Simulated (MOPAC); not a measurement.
Job for MOPAC: PM7 on C5H6O2 (SMILES OCc1ccco1).

```
PM7 1SCF PRECISE CHARGE=0 THREADS=1
C5H6O2

O      2.26586848 1     0.72823279 1    -0.45475867 1
C      1.60973229 1    -0.34840100 1     0.19659903 1
C      0.14428725 1    -0.13254678 1     0.07447063 1
C     -0.61320035 1     0.84709579 1    -0.47492238 1
C     -1.97918929 1     0.46482976 1    -0.25981154 1
C     -1.94658891 1    -0.71460599 1     0.40276519 1
O     -0.65183062 1    -1.09760296 1     0.61646741 1
H      3.21513374 1     0.61632788 1    -0.34828546 1
H      1.88497392 1    -0.39944414 1     1.25872195 1
H      1.87575228 1    -1.31258342 1    -0.25718636 1
H     -0.24166004 1     1.72670372 1    -0.96966392 1
H     -2.86133179 1     1.00332994 1    -0.56207774 1
H     -2.70194695 1    -1.38133560 1     0.77768185 1
```

It printed:

```
*******************************************************************************
 **                                                                           **
 **                              MOPAC v23.2.5                                **
 **                                                                           **
 *******************************************************************************
 ** MOPAC's Digital Object Identifier: https://doi.org/10.5281/zenodo.6511958 **
 **                                                                           **
 ** Please cite the open-source release paper for use of this MOPAC version:  **
 ** J. E. Moussa and J. J. P. Stewart (2026)                                  **
 ** MOPAC: An open-source semiempirical molecular orbital program             **
 ** J. Open Source Softw., 11(119), 8025, https://doi.org/10.21105/joss.08025 **
 *******************************************************************************

                              PM7 CALCULATION RESULTS

 *******************************************************************************
 *  PM7        - The PM7 Hamiltonian to be used
 *
 *
 *
 *                 CHARGE ON SYSTEM = 0
 *
 *
 *
 *  PRECISE    - TIGHTER CRITERIA TO BE USED
 *  1SCF       - DO 1 SCF AND THEN STOP
 *  THREADS=1  - MULTI-THREADING NOT USED
 *  T=         - A TIME OF 172800.0 SECONDS REQUESTED
 *  DUMP=N     - RESTART FILE WRITTEN EVERY 7200.0 SECONDS REQUESTED
 *******************************************************************************
PM7 1SCF PRECISE CHARGE=0 THREADS=1
 C5H6O2

   ATOM   CHEMICAL          X               Y               Z
  NUMBER   SYMBOL      (ANGSTROMS)     (ANGSTROMS)     (ANGSTROMS)

     1       O          2.26586848  *   0.72823279  *  -0.45475867  *
     2       C          1.60973229  *  -0.34840100  *   0.19659903  *
     3       C          0.14428725  *  -0.13254678  *   0.07447063  *
     4       C         -0.61320035  *   0.84709579  *  -0.47492238  *
     5       C         -1.97918929  *   0.46482976  *  -0.25981154  *
     6       C         -1.94658891  *  -0.71460599  *   0.40276519  *
     7       O         -0.65183062  *  -1.09760296  *   0.61646741  *
     8       H          3.21513374  *   0.61632788  *  -0.34828546  *
     9       H          1.88497392  *  -0.39944414  *   1.25872195  *
    10       H          1.87575228  *  -1.31258342  *  -0.25718636  *
    11       H         -0.24166004  *   1.72670372  *  -0.96966392  *
    12       H         -2.86133179  *   1.00332994  *  -0.56207774  *
    13       H         -2.70194695  *  -1.38133560  *   0.77768185  *



          CARTESIAN COORDINATES

    NO.       ATOM           X           Y           Z

     1         O          2.2659      0.7282     -0.4548
     2         C          1.6097     -0.3484      0.1966
     3         C          0.1443     -0.1325      0.0745
     4         C         -0.6132      0.8471     -0.4749
     5         C         -1.9792      0.4648     -0.2598
     6         C         -1.9466     -0.7146      0.4028
     7         O         -0.6518     -1.0976      0.6165
     8         H          3.2151      0.6163     -0.3483
     9         H          1.8850     -0.3994      1.2587
    10         H          1.8758     -1.3126     -0.2572
    11         H         -0.2417      1.7267     -0.9697
    12         H         -2.8613      1.0033     -0.5621
    13         H         -2.7019     -1.3813      0.7777

 General Reference for PM7:
 "Optimization of Parameters for Semiempirical Methods VI: More Modifications to the
 NDDO Approximations and Re-optimization of Parameters", J. J. P. Stewart, J. Mol. Mod., 1:32, 19 (2013)
 https://link.springer.com/article/10.1007/s00894-012-1667-x

           Empirical Formula: C5 H6 O2  =    13 atoms



      MOLECULAR POINT GROUP   :   Cs


      RHF CALCULATION, NO. OF DOUBLY OCCUPIED LEVELS = 19


 -------------------------------------------------------------------------------
 PM7 1SCF PRECISE CHARGE=0 THREADS=1
 C5H6O2



     1SCF WAS SPECIFIED, SO BFGS WAS NOT USED
     SCF FIELD WAS ACHIEVED


                              PM7 CALCULATION
                                                       MOPAC v23.2.5 Linux




          FINAL HEAT OF FORMATION =        -47.29700 KCAL/MOL =    -197.89064 KJ/MOL


          COSMO AREA              =        129.89 SQUARE ANGSTROMS
          COSMO VOLUME            =        117.42 CUBIC ANGSTROMS

          IONIZATION POTENTIAL    =          9.272978 EV
          HOMO LUMO ENERGIES (EV) =         -9.273  0.588
          NO. OF FILLED LEVELS    =         19
          MOLECULAR WEIGHT        =         98.1012         POINT GROUP:  Cs

          MOLECULAR DIMENSIONS (Angstroms)

            Atom       Atom       Distance
            H    13    H     8     6.34589
            H    12    H    10     3.83295
            H     9    H    10     1.71253


          SCF CALCULATIONS        =          1





   ATOM   CHEMICAL          X               Y               Z
  NUMBER   SYMBOL      (ANGSTROMS)     (ANGSTROMS)     (ANGSTROMS)

     1       O          2.26586848  *   0.72823279  *  -0.45475867  *
     2       C          1.60973229  *  -0.34840100  *   0.19659903  *
     3       C          0.14428725  *  -0.13254678  *   0.07447063  *
     4       C         -0.61320035  *   0.84709579  *  -0.47492238  *
     5       C         -1.97918929  *   0.46482976  *  -0.25981154  *
     6       C         -1.94658891  *  -0.71460599  *   0.40276519  *
     7       O         -0.65183062  *  -1.09760296  *   0.61646741  *
     8       H          3.21513374  *   0.61632788  *  -0.34828546  *
     9       H          1.88497392  *  -0.39944414  *   1.25872195  *
    10       H          1.87575228  *  -1.31258342  *  -0.25718636  *
    11       H         -0.24166004  *   1.72670372  *  -0.96966392  *
    12       H         -2.86133179  *   1.00332994  *  -0.56207774  *
    13       H         -2.70194695  *  -1.38133560  *   0.77768185  *

                             CARTESIAN COORDINATES

   1    O        2.265868480     0.728232790    -0.454758670
   2    C        1.609732290    -0.348401000     0.196599030
   3    C        0.144287250    -0.132546780     0.074470630
   4    C       -0.613200350     0.847095790    -0.474922380
   5    C       -1.979189290     0.464829760    -0.259811540
   6    C       -1.946588910    -0.714605990     0.402765190
   7    O       -0.651830620    -1.097602960     0.616467410
   8    H        3.215133740     0.616327880    -0.348285460
   9    H        1.884973920    -0.399444140     1.258721950
  10    H        1.875752280    -1.312583420    -0.257186360
  11    H       -0.241660040     1.726703720    -0.969663920
  12    H       -2.861331790     1.003329940    -0.562077740
  13    H       -2.701946950    -1.381335600     0.777681850


           Empirical Formula: C5 H6 O2  =    13 atoms



      MOLECULAR POINT GROUP   :   Cs


                  EIGENVALUES
 -32.83740 -30.01396 -27.66521 -26.49379 -23.28251 -20.56198 -19.45401 -17.89676
 -17.15441 -16.33631 -14.68775 -14.63329 -14.10315 -13.53940 -13.24348 -12.64289
 -11.13840 -10.57623  -9.27298   0.58785   1.51381   1.56830   2.66658   3.56137
   4.10222   4.87414   4.96152   5.01807   5.33477   5.55584   5.73341   5.98723
   6.19432   6.50350


              NET ATOMIC CHARGES AND DIPOLE CONTRIBUTIONS

  ATOM NO.   TYPE          CHARGE      No. of ELECS.   s-Pop       p-Pop
    1          O          -0.506585        6.5066     1.85017     4.65642
    2          C          -0.012122        4.0121     1.06549     2.94663
    3          C           0.080607        3.9194     1.09390     2.82550
    4          C          -0.217274        4.2173     1.07949     3.13778
    5          C          -0.228518        4.2285     1.08101     3.14751
    6          C          -0.026430        4.0264     1.11421     2.91223
    7          O          -0.198793        6.1988     1.86092     4.33787
    8          H           0.310737        0.6893     0.68926
    9          H           0.135184        0.8648     0.86482
   10          H           0.136221        0.8638     0.86378
   11          H           0.182155        0.8178     0.81784
   12          H           0.170794        0.8292     0.82921
   13          H           0.174024        0.8260     0.82598
 DIPOLE           X         Y         Z       TOTAL
 POINT-CHG.     0.563    -1.078     0.735     1.421
 HYBRID         0.445    -0.239     0.136     0.523
 SUM            1.008    -1.316     0.871     1.873


          ATOMIC ORBITAL ELECTRON POPULATIONS

     Atom    s        px        py        pz
    1  O   1.85017   1.34171   1.51186   1.80285
    2  C   1.06549   0.93692   0.94453   1.06518
    3  C   1.09390   0.91105   0.90935   1.00510
    4  C   1.07949   0.97472   1.07742   1.08564
    5  C   1.08101   1.04615   1.03219   1.06918
    6  C   1.11421   0.83620   1.02364   1.05238
    7  O   1.86092   1.24490   1.45187   1.64110
    8  H   0.68926
    9  H   0.86482
   10  H   0.86378
   11  H   0.81784
   12  H   0.82921
   13  H   0.82598

 **********************
 *                    *
 * JOB ENDED NORMALLY *
 *                    *
 **********************




 == MOPAC DONE ==
```

The run finished.

Cost: around 0.03 core-seconds (rough).
